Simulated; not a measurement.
## Worked sum: energy of one form of CaSnO3 over another

Consider the energy of one form of CaSnO3 over another. The value is E(A) − E(B), in meV per atom.

A: CaSnO3 (P4mm), 5 atoms in the cell; this is a structure built by hand that this text hasn't matched to a measured one.
```
CaSnO3
1.0
    4.05093     0.00000     0.00000
    0.00000     4.05093     0.00000
    0.00000     0.00000     4.18268
Sn Ca O
1 1 3
Direct
  0.50000   0.50000   0.43295
  0.00000   0.00000   0.02837
  0.50000   0.50000   0.91350
  0.50000   0.00000   0.36559
  0.00000   0.50000   0.36559
```

B: CaSnO3 (R3c), 10 atoms in the cell; this is a structure built by hand that this text hasn't matched to a measured one.
```
CaSnO3
1.0
   -2.83187     4.90495     0.00000
   -5.66375     0.00000     0.00000
   -2.83187     1.63498     4.72697
Ca Sn O
2 2 6
Direct
  0.28580   0.28580   0.14259
  0.78580   0.78580   0.64259
  0.01223   0.01223   0.96331
  0.51223   0.51223   0.46331
  0.16025   0.73498   0.74774
  0.73498   0.35703   0.74774
  0.35703   0.16025   0.74774
  0.66025   0.85703   0.24774
  0.85703   0.23498   0.24774
  0.23498   0.66025   0.24774
```

Method: PAW, neutral cells at 0 K with nuclei at rest, on structures from PBE. The program runs with its default PAW set. Other levels take these structures. The lattices are those relaxed with PBE, so at other levels the solids can be strained. The PAW files were made for PBE and serve at the other functionals too. Space groups of crystals are read within 0.01 Å. Spin-orbit coupling is left out. No phonons were computed, so the higher form may be unstable once its symmetry is let go.

Total energies of the cells in eV, at zero smearing width. They compare only within one column; the weights balance every element.

| cell | atoms | weight | PBEsol |
|---|---|---|---|
| A: CaSnO3 (P4mm) | 5 | +2 | -9429.21529 |
| B: CaSnO3 (R3c) | 10 | −1 | -18859.80150 |

PBEsol: 2 × (-9429.21529) − (-18859.80150) = 1.371 eV; dividing by 10 atoms gives 137 meV/atom.

What follows from the PBEsol value: Against the thermal energy at 300 K, k_BT = 25.9 meV, the difference of 137.1 meV per atom is 5.3 k_BT. To turn the order at 1000 K, where k_BT = 86.2 meV, the higher one would need 1.6 k_B per atom more entropy.
